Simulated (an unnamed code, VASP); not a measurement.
**TiTeSe: VASP beside the unnamed code**

One calculation is typed for both programs; each brings its own data sets. How far apart do they land? Of the first pair: The structure shown is the start of the unnamed-code relaxation below; VASP solves that cell, so the two are compared at the walk's first step.

Calculated with the unnamed code; plane waves, with VASP 6.6.1 beside it; RPBE.

## (1) Set-up

The cell holds 3 atoms: 1 Te, 1 Se and 1 Ti. Cell: a = 3.637 Å, b = 3.637 Å, c = 30.377 Å, α = 90.0°, β = 90.0°, γ = 60.0°. As first built, before any earlier steps moved the atoms or strained the cell (in the runner's words): the Te of the upper face replaced by Se in a single layer of TiTe2. Vacuum lies along c. The height across the vacuum is the one that the program set for its solve, not the one typed.

## (2) the unnamed code: relaxation, RPBE

The unnamed code runs on its default PAW (the set named soft_2) files.

The two programs are compared at the cell with which this relaxation starts, whose forces are those of its first step.

File input.yaml:

```yaml
crystal:
  lattice:
    - [3.6366619263, 2.9e-09, 0.0]
    - [1.8183309607, 3.1494416146, 0.0]
    - [0.0, 0.0, 19.4153488]
  atoms:
    - { symbol: Te, position: [0.6666666667, 0.6666666667, 0.41531318] }
    - { symbol: Se, position: [0.0, 0.0, 0.58468682] }
    - { symbol: Ti, position: [0.3333333333, 0.3333333333, 0.5] }
  periodic: [true, true, false]
kpoints:
  mp_grid: { grid: [7, 7, 1] }
scf:
  occupations: { method: fermi_dirac, width: 0.05 }
hamiltonian:
  xc: rpbe
output:
  forces: true
  stress: true
relax:
  f_tol: 0.02
  max_steps: 50
  cell: {}
```

Command:

```console
$ dft run input.yaml --threads 1 --pin off --max-ram 4096MiB --backend cpu --events-out ev --progress --plain --runs-dir out
```

Numbers of over 12 decimals in the logs are rounded to 6 here.

The program printed:

```text
Warning: crystal.periodic: the lattice vector that does not repeat stood 0.000° off the slab's normal, 19.415 Å along it as the deck builds it. The run solves the slab on a vector along the normal, 30.377 Å long, with every atom where it was (on the deck's vector they left 16.13 Å outside them, and the widest stretch free of ions among them is 1.64 Å). A fractional position that the run reports is one of the run's ce [...]
crystal.periodic: the lattice vector that does not repeat stood 0.000° off the slab's normal, 19.415 Å along it as the deck builds it. The run solves the slab on a vector along the normal, 30.377 Å long, with every atom where it was (on the deck's vector they left 16.13 Å outside them, and the widest stretch free of ions among them is 1.64 Å). A fractional position that the run reports is one of the run's cell, which [...]
Engine: dft, aarch64-unknown-linux-gnu
Pseudopotentials: kind: paw
Pseudopotential: Te, paw, valence charge 16, recommended cutoff 420 eV (normal), Te.paw
Pseudopotential: Se, paw, valence charge 16, recommended cutoff 420 eV (normal), Se.paw
Pseudopotential: Ti, paw, valence charge 12, recommended cutoff 420 eV (normal), Ti.paw
Functional definition: RPBE
  parameter kappa = 0.804
  parameter beta = 0.066725
  exchange = rpbe_x(kappa = kappa, mu = beta*pi^2/3)
  correlation = pbe_c(beta = beta)
Crystal: 3 atoms, lattice volume = 347.920 Å³
Basis set: ecut = 420 eV, 6653 PW (Γ), exchange–correlation on 50×50×432 points (8 copies of the dense FFT grid, shifted against one another)
Bands: 27, of which v1, the nominal top of the filled ones, is band 22 counted from 1 (21 counted from 0)
Symmetry: 6 space group operations
Space group: P3m1 (ITA 156), of the structure as read, at distance tolerance 7.0e-5 Å
k-points: 8 of 49 (time reversal used)
Non-local potential: Te, projectors of the file, l = 0: 2, l = 1: 2, l = 2: 2, l = 3: 2
Non-local potential: Se, projectors of the file, l = 0: 2, l = 1: 2, l = 2: 3, l = 3: 1
Non-local potential: Ti, projectors of the file, l = 0: 3, l = 1: 2, l = 2: 3, l = 3: 1
PAW form: soft (Blöchl's): semilocal exchange-correlation on the pseudo side does not see the compensation charge
PAW frozen core: Te, regenerated for the run's functional, and the local potential with it (the file was generated under x = pbe(κ = 0.804, μ = 0.219515), c = pbe(β = 0.066725))
PAW frozen core: Se, regenerated for the run's functional, and the local potential with it (the file was generated under x = pbe(κ = 0.804, μ = 0.219515), c = pbe(β = 0.066725))
PAW frozen core: Ti, regenerated for the run's functional, and the local potential with it (the file was generated under x = pbe(κ = 0.804, μ = 0.219515), c = pbe(β = 0.066725))
[...]
SCF iter   3: F=—  HF=-14970.765986 eV  |F-HF|=—  |Δ(HF+E_count)|=   3.34e-2  Δρ=2.14e-3  dr2=2.70e-2  ethr=3.27e-4  ⟨swp⟩=3.6  Hψ=439  notcnv=0
SCF iter   4: F=—  HF=-14970.766239 eV  |F-HF|=—  |Δ(HF+E_count)|=   2.54e-4  Δρ=2.68e-4  dr2=6.72e-4  ethr=6.14e-5  ⟨swp⟩=2.9  Hψ=405  notcnv=0
SCF iter   5: F=—  HF=-14970.766217 eV  |F-HF|=—  |Δ(HF+E_count)|=   2.28e-5  Δρ=8.59e-5  dr2=3.01e-5  ethr=1.53e-6  ⟨swp⟩=3.4  Hψ=403  notcnv=0
SCF iter   6: F=—  HF=-14970.766340 eV  |F-HF|=—  |Δ(HF+E_count)|=   1.24e-4  Δρ=3.12e-5  dr2=3.27e-6  ethr=6.83e-8  ⟨swp⟩=3.1  Hψ=427  notcnv=0
SCF iter   7: F=—  HF=-14970.766342 eV  |F-HF|=—  |Δ(HF+E_count)|=   1.45e-6  Δρ=9.25e-6  dr2=3.04e-7  ethr=7.42e-9  ⟨swp⟩=3.0  Hψ=414  notcnv=0
SCF iter   8: F=-14970.766342 eV  HF=-14970.766342 eV  |F-HF|=7.26e-8  |Δ(HF+E_count)|=   3.09e-7  Δρ=2.55e-6  dr2=2.51e-8  ethr=6.82e-10  ⟨swp⟩=6.6  Hψ=816  notcnv=0
SCF 2 converged in 8 iterations: F = -14970.766342 eV  dr2 = 2.51e-8
relax step   2: F+E_penalty+E_count = -14970.76634205 eV  Δ(F+E_penalty+E_count) = -2.590e-1 eV  max|allowed force component| = 9.113e-1 eV/Å  Δτ_max = 0.1950 Å  P = +0.529 N/m  Ω = 352.246 Å³  energy of the carried Pulay correction = -1.017e-4 eV  fix = [c, alpha, beta]  reactions: c +0.000 N/m  (8 SCF iters, dr2 threshold 3.00e-7 eV, accepted)
[...]
relax step   3: F+E_penalty+E_count = -14970.82023526 eV  Δ(F+E_penalty+E_count) = -5.389e-2 eV  max|allowed force component| = 2.428e-2 eV/Å  Δτ_max = 0.0807 Å  P = +0.141 N/m  Ω = 361.006 Å³  energy of the carried Pulay correction = -3.038e-4 eV  fix = [c, alpha, beta]  reactions: c +0.000 N/m  (7 SCF iters, dr2 threshold 3.00e-7 eV, accepted)
[...]
relax step   4: F+E_penalty+E_count = -14970.82037707 eV  Δ(F+E_penalty+E_count) = -1.418e-4 eV  max|allowed force component| = 7.980e-3 eV/Å  Δτ_max = 0.0016 Å  P = +0.025 N/m  Ω = 361.853 Å³  energy of the carried Pulay correction = -3.231e-4 eV  fix = [c, alpha, beta]  reactions: c +0.000 N/m  (5 SCF iters, dr2 threshold 3.68e-8 eV, accepted)
[...]
relax step   5: F+E_penalty+E_count = -14970.82066504 eV  Δ(F+E_penalty+E_count) = -2.880e-4 eV  max|allowed force component| = 7.959e-3 eV/Å  Δτ_max = 0.0000 Å  P = +0.022 N/m  Ω = 361.853 Å³  fix = [c, alpha, beta]  reactions: c +0.000 N/m  stress off target by 2.25e-2 N/m on what of the cell is left free  SCF on the basis re-selected at this cell (its energy is not comparable with the rows above)  (9 SCF iters)
basis re-selected at this cell: Δ(F+E_penalty+E_count) = -2.880e-4 eV, ΔP = -0.002 N/m vs the last step (what re-selecting the basis moved, of the pressure what is left beyond the Pulay correction that the steps carried, after the strain that the cell walked since its last selection, with what the two solves' SCF thresholds leave and, on support functions, any second-order correction that the steps lacked; it is no m [...]
SCF converged after 9 iterations
Free energy (F): -14970.820665 eV
Harris-Foulkes:  -14970.820665 eV  (|F-HF|=1.13e-9)
Internal energy: -14970.810521 eV  (E = F + TS)
E sigma→0 (E₀):  -14970.815593 eV
Entropy (-TS):   -0.010145 eV (-3.382 meV/atom)
Fermi energy:    -4.895594 eV
--- Per-component energies (eV) ---
  E_band       = -1450.592193
  E_kinetic    = 568.762745
  E_local      = -91267.713744  (includes V_loc(G=0)·N_el)
  E_nonlocal   = -902.449795
  E_hartree    = 45400.919746
  E_xc         = -326.323364
  E_vxc        = -323.657192  (∫ρ·V_xc dr)
  E_paw        = -7638.903850  (= ΣΔE_a)
  E_vpaw       = -327.372759  (= ΣTr[D̂ρ^β])
  E_aug_tail   = -0.000653  (compensation charges beyond the density's cutoff)
  E_ewald      = 39195.264248
  E_core_change = -0.365853  (= ΣΔE_core)
  E_smearing   = -0.010145  (= −TS)
  E_closure    = 0.000000  (closes the sum)
  Σ components = -14970.820665   (vs F -14970.820665, Δ=0.00e0)
--- Forces (eV/Å), atoms counted from 1 ---
  atom   1  Te    -0.00000000     0.00000000    -0.00216457
  atom   2  Se     0.00000000    -0.00000000    -0.00579473
  atom   3  Ti     0.00000000    -0.00000000     0.00795924
  max |Σ_I F_I| component: 6.95e-8 eV/Å
--- 2D stress c σ (N/m, compression-positive) ---
        0.022452       0.000000      -0.000000
       -0.000000       0.022452      -0.000000
       -0.000000      -0.000000       0.000000
  P = ½ c Tr σ = 0.0225 N/m
--- Relaxed structure (4 steps of the walk, 4 accepted, 1 SCFs on fresh bases) ---
  F+E_penalty+E_count = -14970.82066504 eV   max|allowed force component| = 7.959e-3 eV/Å   (the final SCF, on the basis selected at the relaxed cell)
  cell:  # Å, volume = 361.8529 Å³
    - [3.708762, 2.9212998306410796e-9, 0]
    - [1.854381, 3.211882, 0]
    - [0, 0, 30.376897]
  atoms:
    - { symbol: Te, position: [0.666667, 0.666667, 0.263530] }
    - { symbol: Se, position: [0, 0, 0.370791] }
    - { symbol: Ti, position: [0.333333, 0.333333, 0.324402] }
```

The job ended after 37 s (1 thread of Arm Neoverse V1, shared host; peak memory 0.51 GiB).

In the SCF lines HF is the Harris–Foulkes energy and dr2 the Hartree energy of the density residual, in eV; the loop may stop once dr2 is under the threshold and the program's other checks hold. Hψ counts applications of the Hamiltonian.

## (3) VASP: single point, RPBE, start cell, pair 1

The same cell, functional, mesh and smearing now go to VASP, with its own data sets.

Lines of VASP's logs that name or quote its potential files are left out.

File INCAR:

```
SYSTEM = TiTeSe
PREC = Accurate
ENCUT = 400
EDIFF = 1E-06
NELM = 120
ISMEAR = -1
SIGMA = 0.05
LREAL = .FALSE.
ALGO = Normal
GGA = RP
NBANDS = 18
LASPH = .TRUE.
LORBIT = 11
LWAVE = .FALSE.
LCHARG = .FALSE.
ISIF = 2
LDIPOL = .TRUE.
IDIPOL = 3
DIPOL = 0.5 0.5 0.32
LVHAR = .TRUE.
GGA_COMPAT = .FALSE.
NELMDL = -8
```

File POSCAR:

```
TiTeSe
1.0
    3.6366620000      0.0000000000      0.0000000000
    1.8183310000      3.1494420000      0.0000000000
    0.0000000000      0.0000000000     30.3768970000
Te Se Ti
1 1 1
Direct
    0.6666666667      0.6666666667      0.2654467966
    0.0000000000      0.0000000000      0.3737017313
    0.3333333334      0.3333333334      0.3195742475
```

File KPOINTS:

```
Automatic mesh
0
Gamma
7 7 1
0 0 0
```

PAW data sets: Te, Se and Ti_sv (PBE family, release 64).

Command:

```console
$ mpirun -np 1 vasp_std
```

The program printed:

```text
[banner, memory and clock lines left out]
running    1 mpi-ranks, on    1 nodes
 distrk:  each k-point on    1 cores,    1 groups
 distr:  one band on    1 cores,    1 groups

 POSCAR found type information on POSCAR TeSeTi
 POSCAR found :  3 types and       3 ions
|                                                                             |
|               ----> ADVICE to this user running VASP <----                  |
|                                                                             |
|     You enforced a specific xc type in the INCAR file but a different       |
|     [... a line on the potential file left out ...]
|     I HOPE YOU KNOW WHAT YOU ARE DOING!                                     |
|                                                                             |

 LDA part: xc-table for (Slater+PW92), standard interpolation
 POSCAR, INCAR and KPOINTS ok, starting setup
 FFT: planning ... GRIDC
 FFT: planning ... GRID_SOFT
 FFT: planning ... GRID
 WAVECAR not read
 entering main loop
       N       E                     dE             d eps       ncg     rms          rms(c)
DAV:   1     0.146628440646E+03    0.14663E+03   -0.93341E+03   360   0.804E+02
DAV:   2     0.246344558468E+01   -0.14416E+03   -0.14096E+03   380   0.216E+02
DAV:   3    -0.175847424104E+02   -0.20048E+02   -0.19978E+02   526   0.727E+01
DAV:   4    -0.185438936470E+02   -0.95915E+00   -0.95644E+00   382   0.158E+01
DAV:   5    -0.186274298720E+02   -0.83536E-01   -0.83494E-01   456   0.365E+00
DAV:   6    -0.186280476124E+02   -0.61774E-03   -0.61769E-03   414   0.424E-01
DAV:   7    -0.186280633168E+02   -0.15704E-04   -0.15704E-04   446   0.594E-02
DAV:   8    -0.186280634419E+02   -0.12513E-06   -0.12520E-06   400   0.605E-03    0.122E+01
DAV:   9    -0.179897929871E+02    0.63827E+00   -0.36319E+01   348   0.416E+01    0.143E+01
DAV:  10    -0.164996782346E+02    0.14901E+01   -0.38955E+01   382   0.376E+01    0.622E+00
DAV:  11    -0.159691196839E+02    0.53056E+00   -0.19975E+00   336   0.108E+01    0.188E+00
DAV:  12    -0.159672196659E+02    0.19000E-02   -0.68658E-01   422   0.534E+00    0.167E+00
DAV:  13    -0.159412167949E+02    0.26003E-01   -0.22649E-01   360   0.339E+00    0.590E-01
DAV:  14    -0.159414539578E+02   -0.23716E-03   -0.39056E-02   338   0.129E+00    0.357E-01
[...]
DAV:  22    -0.159381203692E+02   -0.34629E-04   -0.45081E-06   314   0.130E-02    0.407E-03
DAV:  23    -0.159381412981E+02   -0.20929E-04   -0.88743E-07   288   0.579E-03    0.222E-03
DAV:  24    -0.159381588563E+02   -0.17558E-04   -0.47978E-07   270   0.341E-03    0.192E-03
DAV:  25    -0.159381682749E+02   -0.94185E-05   -0.40129E-07   270   0.403E-03    0.693E-04
DAV:  26    -0.159381735532E+02   -0.52783E-05   -0.32957E-07   252   0.208E-03    0.902E-04
DAV:  27    -0.159381749067E+02   -0.13535E-05   -0.30760E-08   206   0.128E-03    0.402E-04
DAV:  28    -0.159381773405E+02   -0.24338E-05   -0.74581E-08   224   0.945E-04    0.454E-04
DAV:  29    -0.159381778446E+02   -0.50406E-06   -0.15053E-08   182   0.749E-04
   1 F= -.15938178E+02 E0= -.15932100E+02  d E =-.121567E-01
```

Hardware: 1 MPI rank of Intel Xeon Platinum 8488C (Sapphire Rapids), shared host.

[end of part 1 of 2]

[Lines on the potential files, build, host, timing and source positions are cut from VASP's logs without a mark.]

[Logs are printed without paths, hosts, clocks, repeated set-up lines and the standing remarks that a program may print on its own settings, such as how far it seeks lower states.]

[Hosts, paths, dates, database ids (printed as entryN), source tags and the programs' standing remarks are cut or masked in the printed files.]

[VASP runs that did not converge can be left out without a line of their own.]
